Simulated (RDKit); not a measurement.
A run for RDKit: UFF on ClHSeTe (SMILES Cl[Te][SeH]), a point of a torsion scan.

```python
from rdkit import Chem
from rdkit.Chem import AllChem, rdDetermineBonds

blocks = [
'''4

Cl    2.07550788   -0.79354034    0.11930289
Te    0.86364600    1.16505023   -0.32993573
Se   -1.36752135    0.45676397    0.44433440
H    -1.89681408   -0.10332422   -0.78838248
''',
]
mol = None
for b in blocks:
    f = Chem.MolFromXYZBlock(b)
    rdDetermineBonds.DetermineBonds(f, charge=0)
    mol = f if mol is None else Chem.CombineMols(mol, f)
Chem.SanitizeMol(mol)
print(Chem.MolToSmiles(Chem.RemoveHs(mol)))
ff = AllChem.UFFGetMoleculeForceField(mol, vdwThresh=100.0, ignoreInterfragInteractions=False)
e = ff.CalcEnergy()
print(f'UFF energy {e:.6f} kcal/mol')
```

Program output:

```
Cl[Te][SeH]
UFF energy 6.433022 kcal/mol
```

The run finished.

Cost: roughly 0.020 core-seconds.
